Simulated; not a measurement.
Dissociation curve of CH (cation, charge +1), singlet.

CASSCF(4,5)/cc-pVTZ; RCCSD = CCSD on RHF/cc-pVTZ, frozen core.

The active space was taken from AVAS on the full valence shells. The lowest solution found at each distance is kept, so the active orbitals can change their character along the curve. Natural occupation numbers of the active orbitals and the T1 diagnostic of RCCSD:

| R / Å | occupations | T1 |
|---|---|---|
| 0.85 | 1.99 1.86 0.07 0.07 0.01 | 0.009 |
| 0.92 | 1.99 1.86 0.07 0.07 0.01 | 0.009 |
| 0.97 | 1.99 1.86 0.07 0.07 0.01 | 0.010 |
| 1.03 | 1.99 1.86 0.07 0.07 0.01 | 0.010 |
| 1.07 | 1.98 1.86 0.07 0.07 0.02 | 0.010 |
| 1.10 | 1.98 1.86 0.07 0.07 0.02 | 0.010 |
| 1.14 | 1.98 1.87 0.07 0.07 0.02 | 0.011 |
| 1.18 | 1.98 1.87 0.07 0.07 0.02 | 0.011 |
| 1.20 | 1.98 1.87 0.07 0.07 0.03 | 0.011 |
| 1.28 | 1.97 1.87 0.06 0.06 0.03 | 0.012 |
| 1.35 | 1.96 1.87 0.06 0.06 0.04 | 0.013 |
| 1.43 | 1.95 1.87 0.06 0.06 0.05 | 0.014 |
| 1.55 | 1.94 1.86 0.08 0.06 0.06 | 0.017 |
| 1.70 | 1.92 1.85 0.11 0.06 0.06 | 0.022 |
| 1.89 | 1.91 1.80 0.17 0.06 0.06 | 0.031 |
| 2.06 | 1.91 1.74 0.24 0.05 0.05 | 0.044 |
| 2.32 | 1.91 1.62 0.37 0.05 0.05 | — |
| 2.51 | 1.90 1.52 0.48 0.05 0.05 | — |
| 2.82 | 1.90 1.36 0.64 0.05 0.05 | — |

Dashes: no converged value, or the column stops at the first point that the program doubted or that broke a chosen test of continuity, which isn't proof of a fault.

The T1 diagnostic of CCSD on the restricted reference of RCCSD exceeds 0.045 at 2.32 to 4.52 Å.
